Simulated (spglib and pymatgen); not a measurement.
CoH6(SeO4)2: one structure

Space group P2₁/c (No. 14); a = 7.216 Å, b = 7.005 Å, c = 8.455 Å, α = 90.00°, β = 118.54°, γ = 90.00°

```csv
atom,site,symmetry,x,y,z
Co,2b,-1,0.5000,0.5000,0.5000
H,4e,1,0.0051,0.5295,0.2642
H,4e,1,0.6102,0.2054,0.3859
H,4e,1,0.7137,0.3307,0.0978
Se,4e,1,0.1762,0.2315,0.1228
O,4e,1,0.4233,0.1652,0.1659
O,4e,1,0.2221,0.4244,0.2596
O,4e,1,0.1449,0.0427,0.2588
O,4e,1,0.6935,0.2330,0.0057
```

List the spots of the zero-order Laue zone for the beam along [110].

one of each Friedel pair, out to 0.58 1/Å (kinematic intensities, thin crystal, no double diffraction; above 0.5 % of the strongest):

```csv
hkl,g (1/Å),d (Å),I (%)
1 -1 -1,0.208,4.817,19
1 -1 0,0.213,4.700,99
1 -1 -2,0.278,3.600,80
1 -1 1,0.289,3.457,36
1 -1 -3,0.384,2.604,2.8
1 -1 2,0.398,2.513,9.5
2 -2 -1,0.398,2.511,7.8
2 -2 -2,0.415,2.409,4.8
2 -2 0,0.425,2.350,66
2 -2 -3,0.472,2.120,14
2 -2 1,0.490,2.042,5.9
1 -1 -4,0.504,1.984,74
1 -1 3,0.519,1.927,9.5
004,0.539,1.857,2.5
2 -2 -4,0.556,1.800,1.1
2 -2 2,0.579,1.728,100
```

The structure is the DFT-relaxed one (GGA, GGA+U or r2SCAN) of Materials Project entry mp-744574. By spglib and pymatgen, symprec 0.01 Å.
